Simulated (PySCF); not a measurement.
Job for PySCF: R-MP2/6-31G* on PH3 (SMILES P) with ghost functions, monomers drawn apart or pushed together.

```python
from pyscf import gto, scf, dft, mp
from pyscf.data.elements import chemcore

mol = gto.M(
    atom='''
    P    -0.34391695   -0.01234497   -0.17922877
    H     0.09115328   -1.31062611    0.18881513
    H    -0.02942802   -0.19998314   -1.55006455
    H     0.90720725    0.58561092    0.11644381
    ghost-C    0.29937486    1.28860042    4.81458444
    ghost-C    0.56948310   -0.21356284    4.83641297
    ghost-C   -0.71070417   -1.04201898    4.90506552
    ghost-H    1.22612338    1.86264808    4.75541095
    ghost-H   -0.31986214    1.56275629    3.95723626
    ghost-H   -0.23107986    1.60329653    5.71669897
    ghost-H    1.20819412   -0.45720705    5.69055144
    ghost-H    1.13923709   -0.49506845    3.94581317
    ghost-H   -0.49670379   -2.11256741    4.90995152
    ghost-H   -1.27753819   -0.81087884    5.81032742
    ghost-H   -1.35830702   -0.83371788    4.05014828
    ''',
    basis='6-31g*',
    cart=True,
    charge=0, spin=0, verbose=3, max_memory=1800)
mf = scf.RHF(mol)
mf.conv_tol = 1e-8
mf.max_cycle = 100
mf.kernel()
if not mf.converged:
    mf = mf.newton().run(mf.mo_coeff, mf.mo_occ)
pt = mp.MP2(mf, frozen=chemcore(mol)).run()
```

**Question.** Give the final energy of this run.

**Answer.** -342.5517 hartree.
